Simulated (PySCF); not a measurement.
Gas-phase reaction: 5 GaCl + 3 ICl = GaI3 + 4 GaCl2

Computed with PySCF and rigid-rotor harmonic-oscillator thermochemistry at 1 bar. † marks an energy on the PBE0/def2-TZVP geometry and frequencies; other levels use their own. MP2 and CCSD(T) freeze the core. Open shells (unrestricted): GaCl2 (multiplicity 2); the rest are closed-shell singlets. B3LYP is the form with VWN-RPA correlation. I: scalar-relativistic def2 core potential, no spin-orbit coupling. Ga: all electrons, no relativistic terms. GaCl2: computed as isolated molecules; such fragments, hydroxides, amides, oligomers or adducts are transient or little studied in the gas. MP2 isn't extrapolated to the basis-set limit; its ΔH°(298 K) is -709.2 kJ in def2-SVP and -638.2 kJ in def2-TZVPP. CCSD(T) isn't extrapolated to the basis-set limit; its ΔH°(298 K) is -594.2 kJ in def2-SVP and -545.1 kJ in def2-TZVPP. The harmonic model lacks anharmonicity and excited electronic states, which grow with temperature; levels with a mode under 35 cm⁻¹ are left out. Soft modes under 120 cm⁻¹ make the harmonic entropy rough for GaI3, GaCl2.

ΔH° and ΔS° at 298 K: B3LYP/def2-TZVP† -388 kJ, -347 J/K; CCSD(T)/def2-TZVPP† -545 kJ, -347 J/K; MP2/def2-SVP† -709 kJ, -347 J/K; PBE/def2-SVP -504 kJ, -342 J/K; PBE/def2-TZVP† -442 kJ, -347 J/K; r2SCAN/def2-TZVP† -593 kJ, -347 J/K.

**Question.** With the heat capacities included, give log10 K (1 bar) at 500, 1000, 1600, 1800, 2500 K from B3LYP/def2-TZVP†, CCSD(T)/def2-TZVPP†, MP2/def2-SVP†, PBE/def2-SVP, PBE/def2-TZVP†, r2SCAN/def2-TZVP†.

**Answer.** 
```csv
T (K),B3LYP/def2-TZVP†,CCSD(T)/def2-TZVPP†,MP2/def2-SVP†,PBE/def2-SVP,PBE/def2-TZVP†,r2SCAN/def2-TZVP†
500,22.5,38.9,56.0,34.8,28.1,43.9
1000,2.5,10.7,19.3,8.8,5.3,13.2
1600,-4.8,0.3,5.7,-0.8,-3.0,1.9
1800,-6.1,-1.6,3.2,-2.5,-4.6,-0.2
2500,-9.0,-5.8,-2.3,-6.4,-7.9,-4.8
```
